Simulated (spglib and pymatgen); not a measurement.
Space group Fm-3m (No. 225); a = b = c = 9.390 Å, α = β = γ = 90.00°

```
atom  site  symmetry       x       y       z
----  ----  --------  ------  ------  ------
Cs      8c      -43m  0.2500  0.2500  0.2500
Na      4b      m-3m  0.5000  0.5000  0.5000
Pr      4a      m-3m  0.0000  0.0000  0.0000
F      24e      4m.m  0.0000  0.0000  0.2462
```

### Question
How many optical modes are there at Γ, of which symmetry, and which show in IR and Raman spectra?

### Answer
Point group m-3m, 10 atoms in the primitive cell, 30 modes. Γ = A1g + Eg + T1g + 2T2g + 5T1u + T2u. Acoustic: T1u. IR active: 4T1u. Raman active: A1g + Eg + 2T2g. Silent: T1g + T2u. (Labels as in phonopy's character tables, standard setting.)

Structure: Materials Project mp-1110980, relaxed with DFT. By spglib and pymatgen, symprec 0.01 Å.
